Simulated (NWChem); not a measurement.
System: C₂H₆SZn; SMILES [CH3][Zn][S]C

Here is an NWChem input.

```
start job
memory heap 200 mb stack 900 mb global 1100 mb
geometry units angstroms noautosym nocenter noautoz
  Zn     0.066264    -0.696774     0.004048
  C     -0.361033    -2.589426     0.005587
  H      0.372731    -3.158805    -0.586743
  H     -1.356355    -2.770139    -0.430627
  H     -0.360896    -2.998027     1.028333
  S      0.584688     1.429596     0.001940
  C     -1.076893     2.195300    -0.000431
  H     -1.652162     1.944639    -0.903278
  H     -0.924337     3.283859     0.010000
  H     -1.662780     1.929266     0.891106
end
basis spherical
  Zn library pcsseg-1
  C library pcsseg-1
  H library pcsseg-1
  S library pcsseg-1
end
dft
  xc bhlyp
  iterations 150
end
property
  shielding
end
task dft property
```

Structure relaxed at the PBE0/def2-SVP level. No frequency run checked for a minimum.

GIAO values for the isolated, static molecule; σ is the absolute isotropic shielding, δ = σ(reference) − σ with the isolated reference molecule computed at the same levels (13C: tetramethylsilane, 1H: tetramethylsilane).

Atoms are numbered as in the input.

Task: What results follow from this input? (BHandHLYP/pcSseg-1, GIAO.) Quantities: σ Zn1 (ppm); δ C2 (ppm); δ H3 (rotor mean) (ppm); σ S6 (ppm); δ C7 (ppm); δ H8 (rotor mean) (ppm).

Result: 
```json
{
 "σ Zn1 (ppm)": "1590.3",
 "δ C2 (ppm)": "-16.2",
 "δ H3 (rotor mean) (ppm)": "-0.21",
 "σ S6 (ppm)": "713.0",
 "δ C7 (ppm)": "9.2",
 "δ H8 (rotor mean) (ppm)": "1.85"
}
```
